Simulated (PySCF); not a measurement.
Gas-phase reaction: 2 SnH2 + 2 F2 → SnH3F + SnHF3

Energies from PySCF (xtb for GFN2), thermal terms from the rigid-rotor harmonic-oscillator model, ideal gas at 1 bar. † marks an energy on the PBE0/def2-TZVP geometry and frequencies; other levels use their own. CCSD(T) freezes the core. All species are closed-shell singlets. Sn: scalar-relativistic def2 core potential, no spin-orbit coupling. SnH2, SnH3F, SnHF3: computed as isolated molecules; such fragments, hydroxides, amides, oligomers or adducts are transient or little studied in the gas. CCSD(T) isn't extrapolated to the basis-set limit; its ΔH°(298 K) is -1347.2 kJ in def2-SVP and -1408.2 kJ in def2-TZVPP. The harmonic model lacks anharmonicity and excited electronic states, which grow with temperature; levels with a mode under 35 cm⁻¹ are left out.

ΔH° and ΔS° at 298 K: CCSD(T)/def2-SVP† -1347 kJ, -286 J/K; GFN2-xTB -875 kJ, -261 J/K; HF/def2-TZVP† -1486 kJ, -286 J/K.

Problem. With the heat capacities included, give log10 K (1 bar) at 600, 800, 1000, 1600, 2500 K from CCSD(T)/def2-SVP†, GFN2-xTB, HF/def2-TZVP†.

Solution. 
```json
[
 {"T (K)": "600", "CCSD(T)/def2-SVP†": "102.5", "GFN2-xTB": "62.7", "HF/def2-TZVP†": "114.5"},
 {"T (K)": "800", "CCSD(T)/def2-SVP†": "73.3", "GFN2-xTB": "43.8", "HF/def2-TZVP†": "82.3"},
 {"T (K)": "1000", "CCSD(T)/def2-SVP†": "55.8", "GFN2-xTB": "32.6", "HF/def2-TZVP†": "63.0"},
 {"T (K)": "1600", "CCSD(T)/def2-SVP†": "29.7", "GFN2-xTB": "15.8", "HF/def2-TZVP†": "34.3"},
 {"T (K)": "2500", "CCSD(T)/def2-SVP†": "14.3", "GFN2-xTB": "5.9", "HF/def2-TZVP†": "17.2"}
]
```
